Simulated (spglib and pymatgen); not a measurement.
```cif
data_Cr2Li6O8
_chemical_formula_sum 'Li6 Cr2 O8'
_space_group_name_H-M_alt 'Pmn21'
_space_group_IT_number 31
_space_group_name_Hall 'P 2ac -2'
_cell_length_a 6.28809
_cell_length_b 5.35859
_cell_length_c 4.90448
_cell_angle_alpha 90.000
_cell_angle_beta 90.000
_cell_angle_gamma 90.000
loop_
_space_group_symop_operation_xyz
  'x, y, z'
  '-x+1/2, -y, z+1/2'
  '-x, y, z'
  'x+1/2, -y, z+1/2'
loop_
_atom_site_label
_atom_site_type_symbol
_atom_site_symmetry_multiplicity
_atom_site_Wyckoff_symbol
_atom_site_fract_x
_atom_site_fract_y
_atom_site_fract_z
_atom_site_occupancy
Li1 Li 2 a 0.50000 0.15758 0.48820 1
Li2 Li 4 b 0.24652 0.66537 0.49057 1
Cr1 Cr 2 a 0.00000 0.17003 0.49867 1
O1 O 2 a 0.00000 0.86785 0.38848 1
O2 O 2 a 0.00000 0.18287 0.84609 1
O3 O 4 b 0.22706 0.31343 0.39110 1
```

### Question
Compute the powder pattern for neutron radiation (λ = 1.5401 Å).

### Answer
Simulated powder pattern, neutron, λ = 1.5401 Å (kinematic, ideal powder, no thermal factors, coherent scattering alone; the 30 strongest lines at most, above 1 %, up to 2θ = 90°):

| 2θ (°) | I/Imax (%) | hkl |
|---|---|---|
| 16.52 | 5.3 | (010) |
| 21.77 | 17 | (110) |
| 22.97 | 18 | (101) |
| 24.58 | 12 | (011) |
| 28.43 | 6.1 | (111) |
| 32.99 | 13 | (210) |
| 33.41 | 9.9 | (020) |
| 36.60 | 29 | (002) |
| 37.87 | 100 | (211) |
| 38.23 | 44 | (021) |
| 50.10 | 14 | (212) |
| 50.39 | 9.4 | (022) |
| 58.66 | 9.9 | (400) |
| 59.45 | 18 | (230) |
| 66.73 | 29 | (213) |
| 66.98 | 13 | (023) |
| 71.16 | 16 | (402) |
| 71.87 | 30 | (232) |
| 72.00 | 6.8 | (331) |
| 72.21 | 28 | (421) |
| 73.15 | 15 | (041) |
| 77.81 | 9.1 | (004) |
| 77.94 | 6.3 | (510) |
| 78.41 | 5.9 | (501) |
| 80.22 | 7.0 | (241)+(014) |
| 80.93 | 7.7 | (422) |
| 81.11 | 6.2 | (133) |
| 86.03 | 6.9 | (340) |
| 87.14 | 7.3 | (214) |
| 89.09 | 5.4 | (124) |

Structure: Materials Project mp-770632, relaxed with DFT. By spglib and pymatgen, symprec 0.01 Å.
